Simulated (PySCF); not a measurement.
Gas-phase reaction: 2 AgH = Ag₂ + 2 H

Energies from PySCF (xtb for GFN2), thermal terms from the rigid-rotor harmonic-oscillator model, ideal gas at 1 bar. † marks an energy on the PBE0/def2-TZVP geometry and frequencies; other levels use their own. Open shells (unrestricted): H (multiplicity 2); the rest are closed-shell singlets. GFN2 has no spin-polarisation term. Ag: scalar-relativistic def2 core potential, no spin-orbit coupling.

PBE/def2-SVP gives ΔH°(298 K) = 281 kJ.

Question: What do GFN2-xTB, PBE0/def2-SVP†, ωB97X-V/def2-TZVP† give?

Answer: GFN2-xTB: 526 kJ; PBE0/def2-SVP†: 271 kJ; ωB97X-V/def2-TZVP†: 297 kJ. For scale, ΔH°(298 K) is 281 kJ at this level, 300 kJ at ωB97M-V/def2-TZVP†, and runs from 166 to 526 kJ over the 18 levels computed († marks an energy on the PBE0/def2-TZVP geometry).
